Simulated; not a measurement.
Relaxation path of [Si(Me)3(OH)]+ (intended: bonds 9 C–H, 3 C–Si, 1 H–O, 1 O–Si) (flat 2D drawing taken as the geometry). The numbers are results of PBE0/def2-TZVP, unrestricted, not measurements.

```xyz
15

C     -1.5920     1.0750     0.0000
Si     0.0719     0.2935     0.0000
C      1.7358    -0.4880     0.0000
C     -0.7096    -1.3704     0.0000
O      0.8534     1.9574     0.0000
H     -2.5737     1.5361     0.0000
H     -1.1299     2.0588     0.0000
H     -2.1702     0.1554     0.0000
H      2.7179    -0.9493     0.0000
H      2.3133     0.4305     0.0000
H      1.3976    -1.5191     0.0000
H     -1.1707    -2.3522     0.0000
H      0.2106    -1.9490     0.0000
H     -1.7418    -1.0319     0.0000
H      1.7874     2.1532     0.0000
```
Charge +1, spin multiplicity 2.

Energy above the end point at the optimiser's evaluations (trial steps that it rejected included):

```
evaluation | kcal/mol
        1 | ############################## 297.19
        5 | ######################## 235.62
        9 | ############### 151.90
       13 | #### 42.34
       17 | # 5.35
       21 |  1.14
       25 |  0.74
       29 |  0.56
       33 |  0.54
       37 |  0.54
       41 |  0.53
       45 |  0.53
       49 |  0.53
       53 |  0.52
       57 |  0.59
       61 |  0.49
       65 |  0.48
       69 |  0.42
       73 |  0.38
       77 |  0.33
       81 |  0.28
       85 |  0.20
       89 |  0.09
       93 |  0.08
       97 |  0.02
      101 |  0.00
      105 |  0.00
      109 |  0.00
      113 |  0.00
      117 |  0.00
```

Distances along the way (Å):

| evaluation | C1–H14 | C1–Si2 |
|---|---|---|
| 1 | 2.11 | 1.84 |
| 24 | 2.62 | 4.35 |
| 47 | 2.50 | 4.64 |
| 70 | 2.46 | 4.59 |
| 93 | 2.41 | 4.52 |
| 117 | 2.43 | 4.53 |

Outcome: it ends as a complex of C2H7OSi + CH3 (closest contact C1···H14 2.4 Å, total charge +1); very flat minimum (lowest mode 9 cm⁻¹; its symmetry is not resolved) (C1). The run left the plane of its flat start without a push: numerical noise or an electronic solution of lower symmetry broke it. Which piece holds the charge and spin is not read from the run. Distances between the pieces and their soft modes are only loosely converged. Another start of this set ends 18.0 kcal/mol lower at this level (the intended structure, bonds 9 C–H, 3 C–Si, 1 H–O, 1 O–Si; C1). <S²> = 0.75.
